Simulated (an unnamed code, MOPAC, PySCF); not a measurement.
Quantity: isomer energy relative to the lowest isomer of its set, in kcal/mol, for 12 gas-phase cases. Each level is set beside frozen-core CCSD(T)/cc-pVQZ (unnamed code) at the same geometry; that level has limits of its own, so these are differences and not errors against nature. The cases were drawn at random from main-group species without core potentials whose T1 diagnostic is under 0.02 (0.04 for open shells) and whose DFT solution showed no instability where it was tested. HF, MP2 and DFT values come from PySCF or the unnamed code, semi-empirical ones (differences of heats of formation) from MOPAC.

| case | reference level | PBE-D3(BJ)/def2-TZVP |
|---|---|---|
| `B=C=C` against `B1C=C1` | 25.9 | 25.1 |
| `BC#C` against `B1C=C1` | 8.91 | 12.9 |
| `[H]/N=C1\CO1` against `NC=C=O` | 12.2 | 11.1 |
| `O[SiH]=[SiH2]` (H–O–Si–Si torsion 29°) against `O=[SiH][SiH3]` | 4.69 | 3.93 |
| `NC#CO` against `NC=C=O` | 27.7 | 30.7 |
| `C1[C@H]2C[C@@H]12` against `C#CCC` | 13.4 | 6.75 |
| `[SiH2]=B[SiH3]` against `B[SiH]=[SiH2]` | 19.9 | 23.4 |
| `N=C=C=N` against `C=NC#N` | 34.4 | 26.2 |
| `C=C(O)O` (O–C–O–H torsion -42°, O–C–O–H torsion -42°) against `CC(=O)O` (O–C–O–H torsion 0°) | 30.0 | 31.1 |
| `C=C1CC1` against `C#CCC` | 6.45 | -0.15 |
| `N=C=CO` against `NC=C=O` | 13.7 | 14.3 |
| `[H]/N=c1\cn1` against `C=NC#N` | 34.4 | 29.8 |

Q: How far do PBE and the other levels lie from the reference level over this set, and where does PBE do worst and best?

A: 
```csv
level,cases,mean signed difference,mean absolute difference,largest
B3LYP-D3(BJ)/def2-TZVP,7,+0.69,1.75,-3.71
PBE-D3(BJ)/def2-TZVP,12,-1.37,3.40,-8.21
frozen-core MP2/cc-pVQZ,12,+1.01,1.61,+3.51
B3LYP/3-21G,12,+3.55,7.89,+21.9
B3LYP/6-311+G**,12,+0.18,1.67,-4.81
B3LYP/6-31G*,12,+1.16,2.66,+6.38
BP86/6-31G*,12,-0.22,4.15,-7.29
M06-2X/6-31G*,12,+0.39,3.94,-9.64
PBE/6-31G*,12,-0.45,4.82,-10.3
SVWN5/6-31G*,12,-2.18,6.61,-17.7
frozen-core MP2/6-31G*,12,+3.59,4.67,+9.14
HF/3-21G,12,+5.08,11.5,+29.8
HF/6-31G*,12,+4.44,4.85,+13.2
HF/STO-3G,12,+5.48,9.68,+25.3
HF/cc-pVQZ,12,+2.86,3.63,+9.21
AM1,12,-2.86,14.5,+30.1
PM3,12,+1.65,8.53,+23.5
PM6,12,+4.11,11.0,+28.2
PM7,12,+2.80,9.57,+20.6
```
PBE-D3(BJ)/def2-TZVP lies farthest off for `N=C=C=N` against `C=NC#N` (-8.21 kcal/mol); `C1[C@H]2C[C@@H]12` against `C#CCC` (-6.66 kcal/mol); `C=C1CC1` against `C#CCC` (-6.60 kcal/mol). It lies closest for `N=C=CO` against `NC=C=O` (+0.61 kcal/mol); `O[SiH]=[SiH2]` (H–O–Si–Si torsion 29°) against `O=[SiH][SiH3]` (-0.76 kcal/mol); `B=C=C` against `B1C=C1` (-0.82 kcal/mol).
